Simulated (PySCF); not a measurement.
Gas-phase reaction: WOF4 + HO2 → WO2F2 + F + HOF

Method: PySCF energies (xtb for GFN2) plus ideal-gas RRHO corrections (1 bar). † marks an energy on the PBE0/def2-TZVP geometry and frequencies; other levels use their own. MP2 freezes the core. Open shells (unrestricted): HO2 (multiplicity 2), F (multiplicity 2); the rest are closed-shell singlets. GFN2 has no spin-polarisation term. Spin-orbit splitting is ignored; it lowers the true energy and changes the entropy of F. W: scalar-relativistic def2 core potential, no spin-orbit coupling. WO2F2: computed as isolated molecules; such fragments, hydroxides, amides, oligomers or adducts are transient or little studied in the gas. MP2 isn't extrapolated to the basis-set limit. Warning, point group unlike the PBE0 one: WO2F2 (GFN2-xTB).

PBE0/def2-QZVP† gives ΔH°(298 K) = 417 kJ.

**Question.** What do GFN2-xTB, LDA/def2-TZVP†, MP2/def2-SVP† give?

**Answer.** GFN2-xTB: 573 kJ; LDA/def2-TZVP†: 507 kJ; MP2/def2-SVP†: 359 kJ. For scale, ΔH°(298 K) is 417 kJ at this level, 415 kJ at ωB97M-V/def2-TZVP†, and runs from 359 to 573 kJ over the 18 levels computed.
